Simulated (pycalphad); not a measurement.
Computed with pycalphad from the COST 507 light-alloy database (1999), at 1 atm. The data set is of 1999 and partly superseded. Phase fractions are per mole of atoms.

### Question
Give the equilibrium state of Al-0.5677Cu-0.2635Li (wt.%) at 600 K.

### Answer
fcc, fraction 1.000, with 0.54 Cu, 0.26 Li wt.%; ALCULI_TB, fraction 0.000, with 54.8 Cu, 1.5 Li wt.%.

### Question
Give the equilibrium state of Al-0.5677Cu-0.2635Li (wt.%) at 525 K.

### Answer
fcc, fraction 0.993, with 0.15 Cu, 0.22 Li wt.%; ALCULI_T1, fraction 0.007, with 51.1 Cu, 5.6 Li wt.%.

Database names, with the compositions (at.%) that they take in these runs: ALCULI_TB: Al 60 Cu 32 Li 8; ALCULI_T1: Al 50 Cu 25 Li 25.
